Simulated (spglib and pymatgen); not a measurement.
**LaCo5 structure problem**

Space group Imm2 (No. 44); a = 7.923 Å, b = 8.761 Å, c = 5.054 Å, α = 90.00°, β = 90.00°, γ = 90.00°

```json
[
 {"atom": "La", "site": "2a", "symmetry": "mm2", "x": "0.0000", "y": "0.0000", "z": "0.9681"},
 {"atom": "La", "site": "2b", "symmetry": "mm2", "x": "0.0000", "y": "0.5000", "z": "0.4887"},
 {"atom": "Co", "site": "4d", "symmetry": "m..", "x": "0.0000", "y": "0.3200", "z": "0.0067"},
 {"atom": "Co", "site": "4d", "symmetry": "m..", "x": "0.0000", "y": "0.1560", "z": "0.4595"},
 {"atom": "Co", "site": "4c", "symmetry": ".m.", "x": "0.2581", "y": "0.0000", "z": "0.4813"},
 {"atom": "Co", "site": "8e", "symmetry": "1", "x": "0.2561", "y": "0.2498", "z": "0.2321"}
]
```

### Question
List the spots of the zero-order Laue zone for the beam along [001].

### Answer
one of each Friedel pair, out to 0.76 1/Å (kinematic intensities, thin crystal, no double diffraction; above 0.5 % of the strongest):

```json
[
 {"hkl": "200", "g (1/Å)": "0.252", "d (Å)": "3.962", "I (%)": "7.6"},
 {"hkl": "220", "g (1/Å)": "0.340", "d (Å)": "2.938", "I (%)": "16"},
 {"hkl": "2 -2 0", "g (1/Å)": "0.340", "d (Å)": "2.938", "I (%)": "16"},
 {"hkl": "040", "g (1/Å)": "0.457", "d (Å)": "2.190", "I (%)": "41"},
 {"hkl": "400", "g (1/Å)": "0.505", "d (Å)": "1.981", "I (%)": "100"},
 {"hkl": "240", "g (1/Å)": "0.522", "d (Å)": "1.917", "I (%)": "7.5"},
 {"hkl": "2 -4 0", "g (1/Å)": "0.522", "d (Å)": "1.917", "I (%)": "7.5"},
 {"hkl": "150", "g (1/Å)": "0.584", "d (Å)": "1.711", "I (%)": "0.7"},
 {"hkl": "1 -5 0", "g (1/Å)": "0.584", "d (Å)": "1.711", "I (%)": "0.7"},
 {"hkl": "440", "g (1/Å)": "0.681", "d (Å)": "1.469", "I (%)": "18"},
 {"hkl": "4 -4 0", "g (1/Å)": "0.681", "d (Å)": "1.469", "I (%)": "18"},
 {"hkl": "060", "g (1/Å)": "0.685", "d (Å)": "1.460", "I (%)": "8.4"},
 {"hkl": "260", "g (1/Å)": "0.730", "d (Å)": "1.370", "I (%)": "22"},
 {"hkl": "2 -6 0", "g (1/Å)": "0.730", "d (Å)": "1.370", "I (%)": "22"},
 {"hkl": "600", "g (1/Å)": "0.757", "d (Å)": "1.321", "I (%)": "0.9"}
]
```

Coordinates from mp-1102044 of the Materials Project (computed, not measured). Analysis: spglib and pymatgen, 0.01 Å.
